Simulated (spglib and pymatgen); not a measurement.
Data:

```cif
data_B2Co8Gd2
_chemical_formula_sum 'Gd2 Co8 B2'
_space_group_name_H-M_alt 'P 1'
_space_group_IT_number 1
_cell_length_a 5.04748
_cell_length_b 5.04748
_cell_length_c 6.76555
_cell_angle_alpha 90.000
_cell_angle_beta 90.000
_cell_angle_gamma 120.000
loop_
_space_group_symop_operation_xyz
  'x, y, z'
loop_
_atom_site_label
_atom_site_type_symbol
_atom_site_fract_x
_atom_site_fract_y
_atom_site_fract_z
_atom_site_occupancy
Gd1 Gd 0.00000 0.00000 0.50000 1
Gd2 Gd 0.00000 0.00000 0.00000 1
Co1 Co 0.66667 0.33333 0.00000 1
Co2 Co 0.33333 0.66667 0.00000 1
Co3 Co 0.00000 0.50000 0.28539 1
Co4 Co 0.00000 0.50000 0.71461 1
Co5 Co 0.50000 0.00000 0.28539 1
Co6 Co 0.50000 0.00000 0.71461 1
Co7 Co 0.50000 0.50000 0.28539 1
Co8 Co 0.50000 0.50000 0.71461 1
B1 B 0.33333 0.66667 0.50000 1
B2 B 0.66667 0.33333 0.50000 1
```

Task: Find the space group, the conventional cell and the occupied Wyckoff positions.

Result: Hexagonal, point group 6/mmm, Pearson symbol hP12; the primitive cell holds 12 atoms. Sites, in one of the equivalent choices of origin:

Space group P6/mmm (No. 191); a = b = 5.0475 Å, c = 6.7656 Å, α = β = 90.00°, γ = 120.00°

```
atom  site  symmetry       x       y       z
----  ----  --------  ------  ------  ------
Gd      1b     6/mmm  0.0000  0.0000  0.5000
Gd      1a     6/mmm  0.0000  0.0000  0.0000
Co      2c      -6m2  0.3333  0.6667  0.0000
Co      6i       2mm  0.5000  0.5000  0.2854
B       2d      -6m2  0.3333  0.6667  0.5000
```

Structure: Materials Project mp-13268, relaxed with DFT. Worked out with spglib and pymatgen to 0.01 Å.
